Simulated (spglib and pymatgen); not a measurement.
# CaTa2Bi2O9: one structure

Space group Cmc2₁ (No. 36); a = 25.3549 Å, b = 5.4940 Å, c = 5.5564 Å, α = β = γ = 90.00°

```csv
atom,site,symmetry,x,y,z
Ca,4a,m..,0.0000,0.2446,0.0007
Ta,8b,1,0.0811,0.2521,0.4657
Bi,8b,1,0.1992,0.2178,0.0428
O,8b,1,0.1536,0.1677,0.4482
O,8b,1,0.0859,0.4528,0.1553
O,4a,m..,0.0000,0.3278,0.4273
O,8b,1,0.2495,0.4872,0.2671
O,8b,1,0.0612,0.0360,0.7320
```

Primitive lattice vectors (Å):
```
12.6775  -2.7470   0.0000
12.6775   2.7470   0.0000
 0.0000   0.0000   5.5564
```

Task: Give the reciprocal lattice vectors (with 2π) and the volume of the Brillouin zone.

Result: rows in 1/Å:
```
 0.2478  -1.1436   0.0000
 0.2478   1.1436   0.0000
 0.0000   0.0000   1.1308
```

Zone volume 0.6410 Å⁻³.

Task: How many irreducible k-points remain of a Γ-centred 6×6×6 mesh, with time reversal?

Result: 52 of 216.

Structure: Materials Project mp-556697, relaxed with DFT. By spglib and pymatgen, symprec 0.01 Å.
